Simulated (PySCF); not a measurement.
Gas-phase reaction: 2 TiCl4.H2O + O2 = 2 TiCl4 + 2 H2O2

Method: PySCF energies plus ideal-gas RRHO corrections (1 bar). S°(298 K) at PBE0/def2-TZVP differs from the NASA 1993 table for H2O2 (-8 J/mol/K); whether the harmonic model or the table's entry is off was not settled. † marks an energy on the PBE0/def2-TZVP geometry and frequencies. CCSD(T) freezes the core. Open shells (unrestricted): O2 (multiplicity 3); the rest are closed-shell singlets. B3LYP is the form with VWN-RPA correlation. No R ln 2 is added for the mirror-image form of H2O2. Adducts (TiCl4.H2O) have no counterpoise correction, and HF, PBE, BLYP, B3LYP and PBE0 lack dispersion. TiCl4.H2O: computed as isolated molecules; such fragments, hydroxides, amides, oligomers or adducts are transient or little studied in the gas. CCSD(T) isn't extrapolated to the basis-set limit. The harmonic model lacks anharmonicity and excited electronic states, which grow with temperature; levels with a mode under 35 cm⁻¹ are left out. Internal rotation in H2O2 is treated as a harmonic vibration of one conformer, which makes the entropy rough. Soft modes under 120 cm⁻¹ make the harmonic entropy rough for TiCl4.H2O, TiCl4. Warning, large T1 diagnostic: TiCl4, TiCl4.H2O (CCSD(T)/def2-SVP†).

```tsv
level	ΔE electronic, kJ	ΔH°(298 K), kJ	ΔS°(298 K), J/K	ΔG°(1600 K), kJ
B3LYP/def2-TZVP†	259	257	102	131
BLYP/def2-TZVP†	239	237	102	110
CCSD(T)/def2-SVP†	329	327	102	201
PBE/def2-TZVP†	259	257	102	131
PBE0/def2-SVP†	322	320	102	194
r2SCAN/def2-TZVP†	304	303	102	176
LDA/def2-TZVP†	287	285	102	158
ωB97M-V/def2-TZVP†	286	285	102	158
ωB97X-V/def2-TZVP†	290	288	102	161
```
ΔH° is lowest at BLYP/def2-TZVP† and highest at CCSD(T)/def2-SVP†. No reference value is set beside these.
